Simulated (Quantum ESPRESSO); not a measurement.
## K₃ScBr₆: field gradients at the nuclei

```yaml
crystal:
  lattice:
    - [0.00000, 5.69843, 5.69843]
    - [5.69843, 0.00000, 5.69843]
    - [5.69843, 5.69843, 0.00000]
  atoms:
    - { symbol: K, position: [0.75000, 0.75000, 0.75000] }
    - { symbol: K, position: [0.25000, 0.25000, 0.25000] }
    - { symbol: K, position: [0.50000, 0.50000, 0.50000] }
    - { symbol: Sc, position: [0.00000, 0.00000, 0.00000] }
    - { symbol: Br, position: [0.76852, 0.23148, 0.23148] }
    - { symbol: Br, position: [0.23148, 0.76852, 0.76852] }
    - { symbol: Br, position: [0.23148, 0.76852, 0.23148] }
    - { symbol: Br, position: [0.76852, 0.23148, 0.76852] }
    - { symbol: Br, position: [0.23148, 0.23148, 0.76852] }
    - { symbol: Br, position: [0.76852, 0.76852, 0.23148] }
```
The geometry is a computed Materials Project entry, not a measured one. It is K3ScBr6 in Fm-3m; whether this form has been observed was not checked. Stability against distortions was not tested. The run has no spin polarisation.

Principal values are ordered |Vxx| ≤ |Vyy| ≤ |Vzz|, η = (Vxx − Vyy)/Vzz, and C_Q = eQVzz/h is given by its size. Cores are frozen. Against all-electron runs on small test molecules, this scheme's |Vzz| missed by −5 % on Br. The structure is static (0 K, no zero-point motion).

Quadrupole moments taken as inputs (sizes, barn, from the tables of PySCF and pymatgen): ³⁹K 0.0585, ⁴⁵Sc 0.22, ⁷⁹Br 0.313.

What do the calculations give at each independent site (field gradients by the PAW reconstruction of the field gradient on a scalar-relativistic PBE ground state (a modified build of Quantum ESPRESSO, JTH datasets), 20 Ha, k-mesh 4×4×4 through Γ)?


```
site                          site symmetry  Vzz (a.u.)   η_Q  ∣C_Q∣ (MHz)
----------------------------  -------------  ----------  ----  -----------
K1 (atoms 1, 2)                        -43m           0     –      0 (³⁹K)
K2 (atom 3)                            m-3m           0     –      0 (³⁹K)
Sc (atom 4)                            m-3m           0     –     0 (⁴⁵Sc)
Br (atoms 5, 6, 7, 8, 9, 10)            4mm       1.036  0.00  76.2 (⁷⁹Br)
```
